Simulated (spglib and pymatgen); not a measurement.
# Rb2TlSbCl6 in Fm-3m

```cif
data_Cl24Rb8Sb4Tl4
_chemical_formula_sum 'Rb8 Tl4 Sb4 Cl24'
_space_group_name_H-M_alt 'Fm-3m'
_space_group_IT_number 225
_space_group_name_Hall '-F 4 2 3'
_cell_length_a 11.39008
_cell_length_b 11.39008
_cell_length_c 11.39008
_cell_angle_alpha 90.000
_cell_angle_beta 90.000
_cell_angle_gamma 90.000
loop_
_atom_site_label
_atom_site_type_symbol
_atom_site_symmetry_multiplicity
_atom_site_Wyckoff_symbol
_atom_site_fract_x
_atom_site_fract_y
_atom_site_fract_z
_atom_site_occupancy
Rb1 Rb 8 c 0.25000 0.25000 0.25000 1
Tl1 Tl 4 b 0.50000 0.50000 0.50000 1
Sb1 Sb 4 a 0.00000 0.00000 0.00000 1
Cl1 Cl 24 e 0.00000 0.00000 0.23355 1
```

Task: Describe the stacking of atomic layers parallel to (001) and the surface mesh of an ideal cut.

Result: Surface mesh 8.054 Å × 8.054 Å, angle 90.0°, area 64.87 Å². The stacking repeats (up to a lateral shift) every 5.695 Å. Layers (atoms within 0.1 Å grouped), per mesh:

| layer | height (Å) | atoms | formal charge | gap to next (Å) |
|---|---|---|---|---|
| 1 | 0.00 | Cl4 Sb Tl | 0 | 2.66 |
| 2 | 2.66 | Cl | -1 | 0.19 |
| 3 | 2.85 | Rb2 | +2 | 0.19 |
| 4 | 3.03 | Cl | -1 | 2.66 |

With formal charges Rb +1, Tl +1, Sb +3, Cl -1: the layers are charged, but a repeat unit that starts at layer 1 has no dipole, Tasker type II (non-polar for that cut).

Structure: Materials Project mp-1114002, relaxed with DFT. By spglib and pymatgen, symprec 0.01 Å.
